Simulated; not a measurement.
## Anharmonic phonons and stability of ScBe (hypothetical, Pm-3m)

Wanted: self-consistent phonon frequencies, thermal pressure and a stability verdict for ScBe (hypothetical). The crystal structure is hypothetical: it was made by swapping elements on a known structure type.

Main program and level: unnamed code; DFT PBEsol, scalar-relativistic, plane waves, PAW; PAW set soft_1.

## Step 1: Starting point

The structure is cubic, space group Pm-3m (No. 221). The conventional cell has a = 3.290 Å, b = 3.290 Å, c = 3.290 Å, α = 90.00°, β = 90.00°, γ = 90.00°. Nearest to Sc lie 8 Be at 2.85 Å. Be has 8 Sc at 2.85 Å nearest. Farther neighbours are not listed.

## Step 2: Probe on a coarse mesh

Before spending time, one coarse run tells the gap and the pressure of the starting cell.

The input, input.yaml:

```yaml
crystal:
  lattice:
    - [3.29001, 0.0, 0.0]
    - [0.0, 3.29001, 0.0]
    - [0.0, 0.0, 3.29001]
  atoms:
    - { symbol: Sc, position: [0.5, 0.5, 0.5] }
    - { symbol: Be, position: [0.0, 0.0, 0.0] }
kpoints:
  mp_grid: { grid: [6, 6, 6] }
hamiltonian:
  xc: pbesol
  pseudopotentials: { kind: paw, paw: { folder: soft_1 }, xc_functional: pbe }
scf:
  occupations: { method: gaussian, width: 0.1 }
  lower_state_search: "off"
output:
  forces: true
  stress: true
  eigenvalues: true
```

The run is started by

```
> dft run input.yaml --threads 18 --pin off --max-ram 92160MiB --backend cuda --events-out ev --progress --plain --runs-dir out --max-vram 78GiB
```

Numbers of over 12 decimals in the logs are rounded to 6 here.

Output:

```text
Engine: dft, aarch64-unknown-linux-gnu
Pseudopotentials: kind: paw
Pseudopotential: Sc, paw, valence charge 11, recommended cutoff 420 eV (normal), soft_1/Sc.paw
Pseudopotential: Be, paw, valence charge 2, recommended cutoff 420 eV (normal), soft_1/Be.paw
Functional definition: PBEsol
  exchange = pbesol_x
  correlation = pbesol_c
device memory: the entry about to start is reckoned to put 0.6 GiB on a device that reports 182.5 GiB free (of which the cap on the GPU budget leaves the run 78.0 GiB)
GPU FFT provider: cuFFT
GPU libraries: cuBLAS 13.8.1, cuFFT 12.4.0, cuSOLVER 12.3.2
GPU matrix products: emulated (plane waves: as basis.precision tells), large ones in fixed point in workspaces of 1.00 GiB
Crystal: 2 atoms, lattice volume = 35.612 Å³
Basis set: ecut = 420 eV, 739 PW (Γ), exchange–correlation on 48×48×48 points (8 copies of the dense FFT grid, shifted against one another)
Bands: 11, of which v1, the nominal top of the filled ones, is band 7 counted from 1 (6 counted from 0)
Symmetry: 48 space group operations
Space group: Pm-3m (ITA 221), of the structure as read, at distance tolerance 3.3e-5 Å
k-points: 20 of 216
Non-local potential: Sc, projectors of the file, l = 0: 3, l = 1: 2, l = 2: 3, l = 3: 1
Non-local potential: Be, projectors of the file, l = 0: 2, l = 1: 2, l = 2: 1
PAW form: soft (Blöchl's): semilocal exchange-correlation on the pseudo side does not see the compensation charge
PAW frozen core: Sc, regenerated for the run's functional, and the local potential with it (the file was generated under x = pbe(κ = 0.804, μ = 0.219515), c = pbe(β = 0.066725))
PAW frozen core: Be, regenerated for the run's functional, and the local potential with it (the file was generated under x = pbe(κ = 0.804, μ = 0.219515), c = pbe(β = 0.066725))
PAW one-centre angular grid: Sc, 590 points (default); XC on 64 Gauss nodes
PAW one-centre angular grid: Be, 110 points (default); XC on 64 Gauss nodes
Initial density: superposition of atomic densities (chi_scale 0.1, normalization cell, long waves kept (reshape's long-wave potential 0.00 eV rms))
Initial wavefunctions: pseudopotential atomic-orbital guess
GPU buffer pool allocated for 13824 grid points (all kernels)
GPU transforms: local potential and band sums: pruned to the plane-wave sphere, on 24×24×24
Functional: x = pbesol(κ = 0.804, μ = 0.123457), c = pbesol(β = 0.046)
SCF iter   1: F=—  HF=-2201.934960 eV  |F-HF|=—  |Δ(HF+E_count)|=         —  Δρ=3.49e-2  dr2=7.98e-1  ethr=3.10e-3  ⟨swp⟩=5.0  Hψ=1208  notcnv=0
preconditioner: auto → none  [insulator: Δε(μ)=0.123 eV  Ē_g=4.987 eV  σ=0.100 eV  W_gap=0.50  n_scr=6 (ndim 8)  ℏωp=13.9 eV  f_vac=0.000  D(μ)=1.16/eV (n_scr^D=6)  ε∞_Penn≈8.8]
SCF iter   2: F=—  HF=-2201.742794 eV  |F-HF|=—  |Δ(HF+E_count)|=   1.92e-1  Δρ=1.99e-2  dr2=1.96e-1  ethr=3.10e-3  ⟨swp⟩=2.8  Hψ=593  notcnv=0
SCF iter   3: F=—  HF=-2201.691665 eV  |F-HF|=—  |Δ(HF+E_count)|=   5.11e-2  Δρ=4.83e-3  dr2=9.12e-3  ethr=1.51e-3  ⟨swp⟩=2.4  Hψ=381  notcnv=0
SCF iter   4: F=—  HF=-2201.691010 eV  |F-HF|=—  |Δ(HF+E_count)|=   6.55e-4  Δρ=2.93e-3  dr2=5.34e-3  ethr=7.01e-5  ⟨swp⟩=2.1  Hψ=461  notcnv=0
SCF iter   5: F=—  HF=-2201.689881 eV  |F-HF|=—  |Δ(HF+E_count)|=   1.13e-3  Δρ=1.22e-3  dr2=9.03e-4  ethr=4.11e-5  ⟨swp⟩=1.6  Hψ=240  notcnv=0
SCF iter   6: F=—  HF=-2201.689670 eV  |F-HF|=—  |Δ(HF+E_count)|=   2.11e-4  Δρ=2.91e-4  dr2=5.24e-5  ethr=6.94e-6  ⟨swp⟩=1.8  Hψ=247  notcnv=0
SCF iter   7: F=—  HF=-2201.689655 eV  |F-HF|=—  |Δ(HF+E_count)|=   1.53e-5  Δρ=3.19e-5  dr2=5.53e-7  ethr=4.03e-7  ⟨swp⟩=2.0  Hψ=275  notcnv=0
SCF iter   8: F=-2201.689655 eV  HF=-2201.689655 eV  |F-HF|=9.91e-9  |Δ(HF+E_count)|=   9.42e-8  Δρ=5.25e-6  dr2=1.31e-8  ethr=7.69e-10  ⟨swp⟩=4.4  Hψ=1260  notcnv=0
SCF 1 converged in 8 iterations: F = -2201.689655 eV  dr2 = 1.31e-8
  greatest PAW one-centre occupation: 0.998 electrons in one spin orbital (limit 2), on the Sc atom at site 0 (counted from 0), in its partial waves of l = 0
SCF converged after 8 iterations
Free energy (F): -2201.689655 eV
Harris-Foulkes:  -2201.689655 eV  (|F-HF|=9.91e-9)
Internal energy: -2201.678518 eV  (E = F + TS)
E sigma→0 (E₀):  -2201.684086 eV
Entropy (-TS):   -0.011137 eV (-5.569 meV/atom)
Fermi energy:    7.574550 eV
--- Per-component energies (eV) ---
  E_band       = -178.567269
  E_kinetic    = 221.786917
  E_local      = -931.441096  (includes V_loc(G=0)·N_el)
  E_nonlocal   = 147.428874
  E_hartree    = 339.931224
  E_xc         = -102.846812
  E_vxc        = -122.580648  (∫ρ·V_xc dr)
  E_paw        = -1023.319569  (= ΣΔE_a)
  E_vpaw       = -173.620056  (= ΣTr[D̂ρ^β])
  E_aug_tail   = 0.000043  (compensation charges beyond the density's cutoff)
  E_ewald      = -853.356654
  E_core_change = 0.138557  (= ΣΔE_core)
  E_smearing   = -0.011137  (= −TS)
  E_closure    = 0.000000  (closes the sum)
  Σ components = -2201.689655   (vs F -2201.689655, Δ=0.00e0)
--- Forces (eV/Å), atoms counted from 1 ---
  atom   1  Sc    -0.00000000     0.00000000    -0.00000000
  atom   2  Be    -0.00000000    -0.00000000     0.00000000
  max |Σ_I F_I| component: 2.07e-24 eV/Å
--- Stress (GPa, compression-positive) ---
       -8.926294       0.000000       0.000000
        0.000000      -8.926294       0.000000
        0.000000       0.000000      -8.926294
  P = ⅓ Tr σ = -8.9263 GPa (-89.263 kbar)
--- Band table (eV; the first three rows and the last of 20) ---
  k-point 0: bands = [... 3 lower, -20.3327, 1.1389, 7.6112, 7.6112, 10.7415, 10.7415, 10.7415, 12.1186]
  k-point 1: bands = [... 3 lower, -20.3280, 1.5291, 7.3569, 7.7500, 9.9842, 9.9842, 10.7761, 11.4910]
  k-point 2: bands = [... 3 lower, -20.3186, 2.6259, 6.0841, 8.0549, 9.1892, 9.1892, 10.8467, 11.4053]
  k-point 19: bands = [... 3 lower, -20.4843, 5.9420, 5.9420, 5.9420, 10.0024, 11.6023, 11.6023, 12.6821]
```

The job ended after 0.74 s (1 × NVIDIA GB200 with 18 threads of Arm Neoverse V2, shared host; peak memory 1 GiB; 1.3 s of CPU time).

Numbers from this step:

```
pressure          : -8.926 GPa
volume per atom   : 17.81 Å³/atom
gap on the k-mesh : 0 eV
```

The start is under -8.9 GPa at this level and looks like a metal on this mesh.

## Step 3: A loose first relaxation

The start is far from rest, so a relaxation with loose thresholds first brings it near the minimum.

input.yaml, as its differences from that of step 2:

```diff
@@ -20 +20,6 @@
   eigenvalues: true
+relax:
+  adjacent_minimum: "off"
+  f_tol: 0.05
+  max_steps: 80
+  cell: { stress_tol: 0.5 }
```

Output:

```text
[...]
Crystal: 2 atoms, lattice volume = 35.612 Å³
Basis set: ecut = 420 eV, 739 PW (Γ), exchange–correlation on 48×48×48 points (8 copies of the dense FFT grid, shifted against one another)
Bands: 11, of which v1, the nominal top of the filled ones, is band 7 counted from 1 (6 counted from 0)
Symmetry: 48 space group operations
[...]
k-points: 20 of 216
[...]
SCF iter   1: F=—  HF=-2201.934960 eV  |F-HF|=—  |Δ(HF+E_count)|=         —  Δρ=3.49e-2  dr2=7.98e-1  ethr=3.10e-3  ⟨swp⟩=5.0  Hψ=1208  notcnv=0
[...]
SCF iter   2: F=—  HF=-2201.742794 eV  |F-HF|=—  |Δ(HF+E_count)|=   1.92e-1  Δρ=1.99e-2  dr2=1.96e-1  ethr=3.10e-3  ⟨swp⟩=2.8  Hψ=593  notcnv=0
[...]
SCF iter   8: F=-2201.689655 eV  HF=-2201.689655 eV  |F-HF|=9.91e-9  |Δ(HF+E_count)|=   9.42e-8  Δρ=5.25e-6  dr2=1.31e-8  ethr=7.69e-10  ⟨swp⟩=4.4  Hψ=1260  notcnv=0
SCF 1 converged in 8 iterations: F = -2201.689655 eV  dr2 = 1.31e-8
[...]
relax step   1: F+E_penalty+E_count = -2201.68965475 eV  Δ(F+E_penalty+E_count) = +0.000e0 eV  max|allowed force component| = 1.034e-24 eV/Å  Δτ_max = 0.0000 Å  P = -8.926 GPa  Ω = 35.612 Å³  (8 SCF iters, dr2 threshold 1.00e-7 eV, accepted)
[...]
Crystal: 2 atoms, lattice volume = 30.653 Å³
Basis set: ecut = 420 eV, 619 PW (Γ), exchange–correlation on 48×48×48 points (8 copies of the dense FFT grid, shifted against one another)
[...]
iter 1 solved again at ethr=2.34e-4 eV; its pass at ethr=3.10e-3 eV (dr2=3.04e-2 eV) is discarded
[...]
SCF iter   2: F=—  HF=-2201.829069 eV  |F-HF|=—  |Δ(HF+E_count)|=   6.05e-3  Δρ=4.51e-3  dr2=8.15e-3  ethr=2.33e-4  ⟨swp⟩=2.0  Hψ=362  notcnv=0
[...]
SCF iter   6: F=-2201.826730 eV  HF=-2201.826730 eV  |F-HF|=1.93e-10  |Δ(HF+E_count)|=   4.15e-8  Δρ=8.35e-7  dr2=1.65e-10  ethr=6.87e-10  ⟨swp⟩=2.0  Hψ=769  notcnv=0
the search or the solves at the SCF's close seem to have found levels that the self-consistency loop had missed (the run counts 1). By its estimate they hold under 1e-12 electrons; where the run keeps them, the occupations were computed again with them
SCF 2 converged in 6 iterations: F = -2201.826730 eV  dr2 = 1.65e-10
relax step   2: F+E_penalty+E_count = -2201.82672985 eV  Δ(F+E_penalty+E_count) = -1.371e-1 eV  max|allowed force component| = 1.723e-25 eV/Å  Δτ_max = 0.0000 Å  P = +1.278 GPa  Ω = 30.653 Å³  energy of the carried Pulay correction = +1.738e-4 eV  (6 SCF iters, dr2 threshold 2.00e-7 eV, accepted)
[...]
Crystal: 2 atoms, lattice volume = 31.197 Å³
[...]
SCF iter   6: F=-2201.828464 eV  HF=-2201.828464 eV  |F-HF|=4.55e-13  |Δ(HF+E_count)|=  3.18e-12  Δρ=1.25e-8  dr2=2.66e-14  ethr=1.00e-12  ⟨swp⟩=1.0  Hψ=520  notcnv=0
SCF 3 converged in 6 iterations: F = -2201.828464 eV  dr2 = 2.66e-14
relax step   3: F+E_penalty+E_count = -2201.82846418 eV  Δ(F+E_penalty+E_count) = -1.734e-3 eV  max|allowed force component| = 6.530e-27 eV/Å  Δτ_max = 0.0000 Å  P = -0.225 GPa  Ω = 31.197 Å³  energy of the carried Pulay correction = +1.535e-4 eV  (6 SCF iters, dr2 threshold 2.00e-7 eV, accepted)
[...]
SCF iter   1: F=—  HF=-2201.828330 eV  |F-HF|=—  |Δ(HF+E_count)|=         —  Δρ=3.90e-5  dr2=4.31e-8  ethr=1.45e-8  ⟨swp⟩=2.5  Hψ=1784  notcnv=0
[...]
SCF iter   2: F=—  HF=-2201.828325 eV  |F-HF|=—  |Δ(HF+E_count)|=   5.05e-6  Δρ=1.97e-5  dr2=1.23e-8  ethr=3.32e-10  ⟨swp⟩=2.3  Hψ=364  notcnv=0
[...]
SCF iter   3: F=-2201.828325 eV  HF=-2201.828325 eV  |F-HF|=6.55e-11  |Δ(HF+E_count)|=   4.11e-8  Δρ=7.21e-7  dr2=1.78e-10  ethr=9.49e-11  ⟨swp⟩=2.0  Hψ=333  notcnv=0
[...]
SCF iter   7: F=-2201.828325 eV  HF=-2201.828325 eV  |F-HF|=0.00e0  |Δ(HF+E_count)|=  4.55e-13  Δρ=5.24e-10  dr2=1.41e-16  ethr=1.00e-12  ⟨swp⟩=1.0  Hψ=520  notcnv=0
SCF 4 converged in 7 iterations: F = -2201.828325 eV  dr2 = 1.41e-16
relax step   4: F+E_penalty+E_count = -2201.82832456 eV  Δ(F+E_penalty+E_count) = +1.396e-4 eV  max|allowed force component| = 1.026e-29 eV/Å  Δτ_max = 0.0000 Å  P = -0.225 GPa  Ω = 31.197 Å³  stress off target by 2.25e-1 GPa  SCF on the basis re-selected at this cell (its energy is not comparable with the rows above)  (7 SCF iters)
basis re-selected at this cell: Δ(F+E_penalty+E_count) = +1.396e-4 eV, ΔP = +0.000 GPa vs the last step (what re-selecting the basis moved, of the pressure what is left beyond the Pulay correction that the steps carried, after the strain that the cell walked since its last selection, with what the two solves' SCF thresholds leave and, on support functions, any second-order correction that the steps lacked; it is no m [...]
SCF converged after 7 iterations
Free energy (F): -2201.828325 eV
[...]
Internal energy: -2201.816600 eV  (E = F + TS)
E sigma→0 (E₀):  -2201.822462 eV
Entropy (-TS):   -0.011725 eV (-5.862 meV/atom)
Fermi energy:    8.914582 eV
[...]
--- Stress (GPa, compression-positive) ---
       -0.225164      -0.000000       0.000000
       -0.000000      -0.225164      -0.000000
        0.000000      -0.000000      -0.225164
  P = ⅓ Tr σ = -0.2252 GPa (-2.252 kbar)
--- Band table (eV; the first three rows and the last of 20) ---
  k-point 0: bands = [... 3 lower, -18.5466, 2.1455, 8.8882, 8.8882, 12.6272, 12.6272, 12.6272, 13.9726]
  k-point 1: bands = [... 3 lower, -18.5390, 2.5774, 8.6559, 9.0524, 11.6896, 11.6896, 12.6698, 13.3833]
  k-point 2: bands = [... 3 lower, -18.5236, 3.7688, 7.4043, 9.4172, 10.7476, 10.7476, 12.7567, 13.3903]
  k-point 19: bands = [... 3 lower, -18.7811, 6.9874, 6.9874, 6.9874, 11.9962, 13.6629, 13.6629, 14.8414]
--- Relaxed structure (3 steps of the walk, 3 accepted, 1 SCFs on fresh bases) ---
  F+E_penalty+E_count = -2201.82832456 eV   max|allowed force component| = 1.026e-29 eV/Å   (the final SCF, on the basis selected at the relaxed cell)
  cell:  # Å, volume = 31.1971 Å³
    - [3.148023, 0, 0.0]
    - [0, 3.148023, 0.0]
    - [0, 0.0, 3.148023]
  atoms:
    - { symbol: Sc, position: [0.5, 0.5, 0.5] }
    - { symbol: Be, position: [0, 0, 0] }
```

Run time: 1.8 s. Hardware: 1 × NVIDIA GB200 with 18 threads; peak memory 1.1 GiB; 3.5 s of CPU time.

Step by step:

```tsv
step	energy less that of the first step (eV)	largest force component (eV/Å)	pressure (GPa)	volume (Å³)
1	0.0000	0.0000	-8.93	35.61
2	-0.1371	0.0000	1.28	30.65
3	-0.1388	0.0000	-0.23	31.20
4*	-0.1387	0.0000	-0.23	31.20
```

Relaxation steps marked * repeat the geometry before them on a plane-wave basis chosen anew for their cell, so energy and pressure can jump there.

The run keeps the 48 symmetry operations that it works with, so distortions that break them were not tested.

```tsv
conventional cell, symmetrised	before	after	change
a (Å)	3.290	3.148	-4.3 %
b (Å)	3.290	3.148	-4.3 %
c (Å)	3.290	3.148	-4.3 %
volume (Å³/atom)	17.81	15.60	-12.4 %
```

The relaxed structure:

```xyz
2
Lattice="3.1480 0.0000 0.0000 0.0000 3.1480 0.0000 0.0000 0.0000 3.1480" Properties=species:S:1:pos:R:3 pbc="T T T"
Sc    1.5740    1.5740    1.5740
Be    0.0000    0.0000    0.0000
```

This step gave:

```
pressure        : -0.2252 GPa
volume per atom : 15.60 Å³/atom
```

The relaxation ends with a pressure of -0.23 GPa.

## Step 4: Relaxation

Phonons are second derivatives about a minimum, so cell and atoms are relaxed first, inside the symmetry of the start.

input.yaml, the sections that differ from step 3:

```yaml
crystal:
  lattice:
    - [3.1480233184, 0.0, 0.0]
    - [0.0, 3.1480233184, 0.0]
    - [0.0, 0.0, 3.1480233184]
  atoms:
    - { symbol: Sc, position: [0.5, 0.5, 0.5] }
    - { symbol: Be, position: [0.0, 0.0, 0.0] }
kpoints:
  mp_grid: { grid: [14, 14, 14] }
relax:
  adjacent_minimum: "off"
  f_tol: 0.005
  max_steps: 80
  cell: { stress_tol: 0.05 }
# hamiltonian, scf, output: as in step 3
```

Output:

```text
[...]
Crystal: 2 atoms, lattice volume = 31.197 Å³
Basis set: ecut = 420 eV, 619 PW (Γ), exchange–correlation on 48×48×48 points (8 copies of the dense FFT grid, shifted against one another)
Bands: 11, of which v1, the nominal top of the filled ones, is band 7 counted from 1 (6 counted from 0)
Symmetry: 48 space group operations
[...]
k-point 119: bands = [... 3 lower, -18.7542, 7.0092, 7.0092, 7.0092, 12.0471, 13.6986, 13.6986, 14.8866]
--- Relaxed structure (3 steps of the walk, 2 accepted, 1 SCFs on fresh bases) ---
[...]
cell:  # Å, volume = 31.1145 Å³
    - [3.145245, 0, 0]
    - [0, 3.145245, 0]
    - [0, 0, 3.145245]
  atoms:
    - { symbol: Sc, position: [0.5, 0.5, 0.5] }
    - { symbol: Be, position: [0, 0, 0] }
[key lines of the parts left out:]
SCF converged after 4 iterations
Free energy (F): -2201.815660 eV
Fermi energy:    8.888840 eV
P = ⅓ Tr σ = -0.0009 GPa (-0.009 kbar)
```

Wall time 2.3 s (1 × NVIDIA GB200 with 18 threads); peak memory 1 GiB; 7.8 s of CPU time.

Little changed from the start: no atom moved by 0.005 Å and no cell edge by 0.1 %.

This step gave:

| Item | Value |
| --- | --- |
| pressure | -8.74e-4 GPa |
| volume per atom | 15.56 Å³/atom |

## Step 5: Tight relaxation

The thresholds are tightened for a last relaxation ahead of the phonons, and where mesh or smearing change with them the cell follows.

input.yaml, the sections that differ from step 4:

```yaml
crystal:
  lattice:
    - [3.1452450462, 0.0, 0.0]
    - [0.0, 3.1452450462, 0.0]
    - [0.0, 0.0, 3.1452450462]
  atoms:
    - { symbol: Sc, position: [0.5, 0.5, 0.5] }
    - { symbol: Be, position: [0.0, 0.0, 0.0] }
kpoints:
  mp_grid: { grid: [16, 16, 16] }
scf:
  occupations: { method: methfessel_paxton, width: 0.2 }
  lower_state_search: "off"
relax:
  adjacent_minimum: "off"
  f_tol: 0.001
  max_steps: 60
  cell: { stress_tol: 0.01 }
# hamiltonian, output: as in step 4
```

Output:

```text
[...]
GPU FFT provider: cuFFT
GPU libraries: cuBLAS 13.8.1, cuFFT 12.4.0, cuSOLVER 12.3.2
[...]
Crystal: 2 atoms, lattice volume = 31.115 Å³
Basis set: ecut = 420 eV, 619 PW (Γ), exchange–correlation on 48×48×48 points (8 copies of the dense FFT grid, shifted against one another)
[...]
k-point 164: bands = [... 3 lower, -18.7565, 7.0088, 7.0088, 7.0088, 12.0476, 13.6964, 13.6964, 14.8862]
--- Relaxed structure (1 steps of the walk, 1 accepted, 1 SCFs on fresh bases) ---
[...]
cell:  # Å, volume = 31.1145 Å³
    - [3.1452450462, 0.0, 0.0]
    - [0.0, 3.1452450462, 0.0]
    - [0.0, 0.0, 3.1452450462]
  atoms:
    - { symbol: Sc, position: [0.500000, 0.500000, 0.500000] }
    - { symbol: Be, position: [0.0, 0.0, 0.0] }
[key lines of the parts left out:]
SCF converged after 5 iterations
Free energy (F): -2201.811509 eV
Fermi energy:    8.890481 eV
P = ⅓ Tr σ = 0.0076 GPa (0.076 kbar)
```

Wall time 1.7 s (1 × NVIDIA GB200 with 18 threads); peak memory 1.1 GiB; 6.1 s of CPU time.

Little changed from the start: no atom moved by 0.005 Å and no cell edge by 0.1 %.

Numbers from this step:

| Quantity | Value |
| --- | --- |
| pressure | 0.007577 GPa |

The residual pressure is 0.0076 GPa, small enough for phonons.

(Continued in part 2 of 3.)

[Logs are printed without paths, hosts, clocks, repeated set-up lines and the standing remarks that a program may print on its own settings, such as how far it seeks lower states.]

[Hosts, paths, dates, database ids (printed as entryN), source tags and the programs' standing remarks are cut or masked in the printed files.]

[A step with changed settings may run another functional than the one named; its input shows which.]

[Pressures of single members of a volume series are the stress at the run's cutoff; with an incomplete basis they can lie off −dE/dV of the same runs, and they are not shown converged.]
